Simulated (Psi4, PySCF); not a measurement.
The Psi4 input:
```
memory 2 GB

molecule {
0 1
Re    0.16812656   -0.01347504   -0.11910118
O     1.15972568    1.26571270    0.26276853
O     0.90492451   -1.46700243    0.21226182
O    -0.32992847    0.06225496   -1.70391054
Cl   -1.55807447    0.12487682    1.10374294
}

set {
  basis def2-svp
  scf_type pk
  puream true
  d_convergence 1e-8
  dft_radial_points 99
  dft_spherical_points 590
}

energy('cam-b3lyp')
print_variables()
```

Q: Give the equivalent PySCF input.

A: This is not unique; one that fits is 
```python
from pyscf import gto, scf, dft

mol = gto.Mole()
mol.atom = '''
    Re    0.168127   -0.013475   -0.119101
    O     1.159726    1.265713    0.262769
    O     0.904925   -1.467002    0.212262
    O    -0.329928    0.062255   -1.703911
    Cl   -1.558074    0.124877    1.103743
'''
mol.basis = 'def2-svp'
mol.ecp = {'Re': 'def2-svp'}
mol.charge = 0
mol.spin = 0
mol.verbose = 4
mol.build()

mf = dft.RKS(mol)
mf.xc = 'camb3lyp'
mf.grids.atom_grid = (99, 590)
mf.grids.prune = None
mf.kernel()
```

Both were run: Psi4 gave -763.835995 Eh and PySCF -763.836002 Eh, 0.007 mEh apart.
